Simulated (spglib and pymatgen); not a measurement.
## Ca2V2O7: one structure

The cell below is in an arbitrary setting: basis, origin, orientation and order of atoms are not standard.

```xyz
22
Lattice="-5.7526 -3.5971 1.5515 13.0576 -5.4661 -1.5751 10.0544 -0.1491 1.9196" Properties=species:S:1:pos:R:3 pbc="T T T"
Ca     3.3663    -3.4561    -0.0990
Ca     6.2194    -8.1265     0.0415
Ca    12.3494    -7.1591     0.9793
Ca     7.2908    -4.5725     0.8829
O     10.8048    -6.2489    -0.4858
O     13.6635    -5.3381     0.1494
O      5.9767    -6.3935     1.7127
O     11.6025    -5.1082     2.0481
O      6.1647    -2.5142     0.7679
O      3.9607    -4.4559     1.9800
O     -3.2848    -3.2588     1.1191
O     16.3196    -4.6767     0.6351
O      8.8354    -5.4828     2.3479
O      9.8673    -3.0069     2.3181
O      0.4178    -3.7514     2.6693
O      8.0376    -6.6235    -0.1860
O      9.0732    -3.4578    -0.3245
O      2.6218    -1.8097     1.4572
V      0.2085    -4.7268     1.0933
V     10.0864    -2.5107     0.6591
V     19.4316    -7.0048     0.7688
V     15.3064    -5.6239    -0.3485
```

Problem. What is the symmetry of this crystal? Give space group, standard cell and sites.

Solution. Triclinic, point group -1, Pearson symbol aP22; the primitive cell holds 22 atoms. Sites, in one of the equivalent choices of origin:

Space group P-1 (No. 2); a = 6.6774 Å, b = 6.9598 Å, c = 7.0358 Å, α = 85.82°, β = 63.85°, γ = 82.72°

```csv
atom,site,symmetry,x,y,z
Ca,2i,1,0.2641,0.5524,0.2625
Ca,2i,1,0.2564,0.1591,0.6702
V,2i,1,0.2752,0.0514,0.1547
V,2i,1,0.8024,0.3331,0.2336
O,2i,1,0.2461,0.2148,0.3294
O,2i,1,0.6403,0.1798,0.4222
O,2i,1,0.6552,0.4464,0.1032
O,2i,1,0.1107,0.8702,0.2621
O,2i,1,0.0489,0.1998,0.0630
O,2i,1,0.4625,0.0965,0.8698
O,2i,1,0.1358,0.4939,0.6392
```

Structure: Materials Project mp-27614, relaxed with DFT. By spglib and pymatgen, symprec 0.01 Å.
